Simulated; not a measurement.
# NaGeH3 (model cell, started as cubic perovskite with Ge in the octahedra): following an unstable mode, part 2 of 3

Which phase does NaGeH3 (model cell, started as cubic perovskite with Ge in the octahedra) fall into along its unstable mode, and how much energy does it gain?

DFT PBE, scalar-relativistic, plane waves, PAW.

So far, highest frequency on the path or at a solved wavevector (cm⁻¹): step 2 (response at finite wavevector) 1145. Also lowest frequency on the path (cm⁻¹): step 2 -1413.

The structure was built from a prototype and need not be the compound's stable phase.

### 3. The mode frozen in, largest atomic shift 0 Å

The mode followed lies at q = (0, 0.25, -0.5) with frequency 1352.1i cm⁻¹, one of the unstable modes though not the softest. At small amplitude the distorted cell has space group no. 67 by a symmetry search on the positions. The undistorted cell that holds it gives the zero of energy on the same k mesh.

System of this step: NaGeH3 (model cell, started as cubic perovskite with Ge in the octahedra). Symmetry: Pm-3m, No. 221, cubic system. The conventional cell has a = 3.923 Å, b = 3.923 Å, c = 3.923 Å, α = 90.00°, β = 90.00°, γ = 90.00°. Na has 12 H at 2.77 Å nearest. Ge has 6 H at 1.96 Å nearest. Nearest to H lie 2 Ge at 1.96 Å. H has 2 Ge at 1.96 Å nearest. Farther neighbours are not listed.

File input.yaml:

```yaml
crystal:
  lattice:
    - [-3.9232438297, 0.0, 0.0]
    - [0.0, 0.0, -7.8464876594]
    - [0.0, -7.8464876594, -3.9232438297]
  atoms:
    - { symbol: Na, position: [0.0, 0.25, 0.5] }
    - { symbol: Na, position: [0.0, 0.75, 0.5] }
    - { symbol: Na, position: [0.0, 0.0, 1.0] }
    - { symbol: Na, position: [0.0, 0.5, 1.0] }
    - { symbol: Ge, position: [0.5, 0.625, 0.25] }
    - { symbol: Ge, position: [0.5, 0.125, 0.25] }
    - { symbol: Ge, position: [0.5, 0.375, 0.75] }
    - { symbol: Ge, position: [0.5, 0.875, 0.75] }
    - { symbol: H, position: [0.5, 0.875, 0.25] }
    - { symbol: H, position: [0.5, 0.375, 0.25] }
    - { symbol: H, position: [0.5, 0.625, 0.75] }
    - { symbol: H, position: [0.5, 0.125, 0.75] }
    - { symbol: H, position: [0.5, 0.75, 0.0] }
    - { symbol: H, position: [0.5, 0.25, 0.0] }
    - { symbol: H, position: [0.5, 0.5, 0.5] }
    - { symbol: H, position: [0.5, 0.0, 0.5] }
    - { symbol: H, position: [1.0, 0.625, 0.25] }
    - { symbol: H, position: [1.0, 0.125, 0.25] }
    - { symbol: H, position: [1.0, 0.375, 0.75] }
    - { symbol: H, position: [1.0, 0.875, 0.75] }
kpoints:
  mp_grid: { grid: [10, 6, 6] }
hamiltonian:
  xc: pbe
scf:
  occupations: { method: methfessel_paxton, width: 0.2 }
output:
  forces: true
  stress: true
  eigenvalues: true
```

Command:

```console
> dft run input.yaml --threads 8 --pin off --max-ram 14336MiB --backend cpu --events-out ev --progress --plain --runs-dir out
```

Numbers of over 12 decimals in the logs are rounded to 6 here.

What it wrote:

```text
[...]
Crystal: 20 atoms, lattice volume = 241.544 Å³
Basis set: ecut = 420 eV, 4707 PW (Γ), exchange–correlation on 54×108×120 points (8 copies of the dense FFT grid, shifted against one another)
Bands: 72, of which v1, the nominal top of the filled ones, is band 52 counted from 1 (51 counted from 0)
Symmetry: 32 space group operations
[...]
k-points: 78 of 360
[...]
k-point 0: bands = [... 48 lower, 5.2254, 5.2254, 5.3172, 5.3178, 5.3178, 5.9839, 5.9839, 6.2952, ... 16 higher]
  k-point 1: bands = [... 48 lower, 5.2467, 5.2921, 5.3546, 5.3547, 5.3881, 5.9288, 5.9288, 6.1323, ... 16 higher]
  k-point 2: bands = [... 48 lower, 5.3657, 5.4598, 5.4598, 5.5058, 5.5697, 5.7882, 5.7882, 6.0222, ... 16 higher]
  k-point 77: bands = [... 48 lower, 1.8639, 2.0178, 2.6027, 4.8577, 6.5546, 6.6866, 7.2203, 7.2913, ... 16 higher]
[key lines of the parts left out:]
SCF converged after 8 iterations
Free energy (F): -23312.688583 eV
Fermi energy:    5.481083 eV
P = ⅓ Tr σ = 0.0011 GPa (0.011 kbar)
```

It took 8.2 s on 8 threads of Arm Neoverse V2, shared host; peak memory 1.6 GiB; 63 s of CPU time.

This step gave:

```
pressure                         : 0.001120 GPa
energy from the undistorted cell : 0 meV/atom
```

The run ends at a pressure of 0.00 GPa.

### 4. The mode frozen in, largest atomic shift 0.32 Å

The atoms are moved along the unstable eigenvector, the largest shift by 0.32 Å, with the cell fixed.

File input.yaml:

```yaml
crystal:
  lattice:
    - [-3.9232438297, 0.0, 0.0]
    - [0.0, 0.0, -7.8464876594]
    - [0.0, -7.8464876594, -3.9232438297]
  atoms:
    - { symbol: Na, position: [0.0, 0.25, 0.5] }
    - { symbol: Na, position: [0.0, 0.75, 0.5] }
    - { symbol: Na, position: [0.0, 0.0, 1.0] }
    - { symbol: Na, position: [0.0, 0.5, 1.0] }
    - { symbol: Ge, position: [0.4991236441, 0.625, 0.25] }
    - { symbol: Ge, position: [0.5008763559, 0.125, 0.25] }
    - { symbol: Ge, position: [0.5008763559, 0.375, 0.75] }
    - { symbol: Ge, position: [0.4991236441, 0.875, 0.75] }
    - { symbol: H, position: [0.5, 0.875, 0.25] }
    - { symbol: H, position: [0.5, 0.375, 0.25] }
    - { symbol: H, position: [0.5, 0.625, 0.75] }
    - { symbol: H, position: [0.5, 0.125, 0.75] }
    - { symbol: H, position: [0.4992192835, 0.75, 0.0] }
    - { symbol: H, position: [0.5007807165, 0.25, 0.0] }
    - { symbol: H, position: [0.5, 0.5, 0.5] }
    - { symbol: H, position: [0.5, 0.0, 0.5] }
    - { symbol: H, position: [1.0815651573, 0.625, 0.25] }
    - { symbol: H, position: [0.9184348427, 0.125, 0.25] }
    - { symbol: H, position: [0.9184348427, 0.375, 0.75] }
    - { symbol: H, position: [1.0815651573, 0.875, 0.75] }
kpoints:
  mp_grid: { grid: [10, 6, 6] }
hamiltonian:
  xc: pbe
scf:
  occupations: { method: methfessel_paxton, width: 0.2 }
output:
  forces: true
  stress: true
  eigenvalues: true
```

What it wrote:

```text
[...]
Crystal: 20 atoms, lattice volume = 241.544 Å³
Basis set: ecut = 420 eV, 4707 PW (Γ), exchange–correlation on 54×108×120 points (8 copies of the dense FFT grid, shifted against one another)
Bands: 72, of which v1, the nominal top of the filled ones, is band 52 counted from 1 (51 counted from 0)
Symmetry: 8 space group operations
[...]
k-points: 78 of 360
[...]
k-point 0: bands = [... 48 lower, 4.1472, 4.4161, 5.3441, 5.3448, 5.9861, 6.0136, 6.4922, 6.8225, ... 16 higher]
  k-point 1: bands = [... 48 lower, 4.1773, 4.5098, 5.3706, 5.3812, 5.9314, 5.9581, 6.6002, 6.6299, ... 16 higher]
  k-point 2: bands = [... 48 lower, 4.2028, 4.9381, 5.4642, 5.4867, 5.8167, 5.8180, 6.1526, 6.5577, ... 16 higher]
  k-point 77: bands = [... 48 lower, 1.9460, 2.1085, 2.6693, 4.8423, 6.5701, 6.6743, 7.2273, 7.2676, ... 16 higher]
[key lines of the parts left out:]
SCF converged after 9 iterations
Free energy (F): -23313.134831 eV
Fermi energy:    5.541803 eV
P = ⅓ Tr σ = 1.5162 GPa (15.162 kbar)
```

Elapsed: 8.6 s, on 8 threads; peak memory 1.6 GiB; 66 s of CPU time.

Numbers from this step:

- pressure: 1.516 GPa
- energy from the undistorted cell: -22.31 meV/atom

The energy, extrapolated to zero smearing, is -22.31 meV/atom against the undistorted cell.

The run ends at a pressure of 1.52 GPa, with forces up to 0.43 eV/Å.

### 5. Energy along the mode, all amplitudes (two of the runs are shown above)

An imaginary frequency means negative curvature, so the energy should fall and then rise again as anharmonic terms take over.

This step gave:

- depth at the lowest point sampled: 22.31 meV/atom
- largest atomic shift at that point: 0.32 Å

Table of energy from the parent by largest atomic shift:

```
largest atomic shift (Å)  energy from the parent (meV/atom)
                   0.000                                  0
                   0.040                              -1.11
                   0.080                              -3.98
                   0.140                              -9.97
                   0.220                              -18.0
                   0.320                              -22.3
                   0.450                              -3.19
                   0.600                               92.9
```

Displacement at unit largest shift by atom:

```
atom  x (Å)  y (Å)  z (Å)  size
 Na1   0.00   0.00   0.00  0.00
 Na2   0.00   0.00   0.00  0.00
 Na3   0.00   0.00   0.00  0.00
 Na4   0.00   0.00   0.00  0.00
 Ge5   0.01   0.00   0.00  0.01
 Ge6  -0.01   0.00   0.00  0.01
 Ge7  -0.01   0.00   0.00  0.01
 Ge8   0.01   0.00   0.00  0.01
  H9   0.00   0.00   0.00  0.00
 H10   0.00   0.00   0.00  0.00
 H11   0.00   0.00   0.00  0.00
 H12   0.00   0.00   0.00  0.00
 H13   0.01   0.00   0.00  0.01
 H14  -0.01   0.00   0.00  0.01
 H15   0.00   0.00   0.00  0.00
 H16   0.00   0.00   0.00  0.00
 H17  -1.00   0.00   0.00  1.00
 H18   1.00   0.00   0.00  1.00
 H19   1.00   0.00   0.00  1.00
 H20  -1.00   0.00   0.00  1.00
```

The lowest of the steps tried is at 0.32 Å, 22.3 meV/atom below the parent; the bottom of the well need not coincide with a step.

(Part 2 of 3 ends here.)

[Logs are printed without paths, hosts, clocks, repeated set-up lines and the standing remarks that a program may print on its own settings, such as how far it seeks lower states.]

[Hosts, paths, dates, database ids (printed as entryN), source tags and the programs' standing remarks are cut or masked in the printed files.]
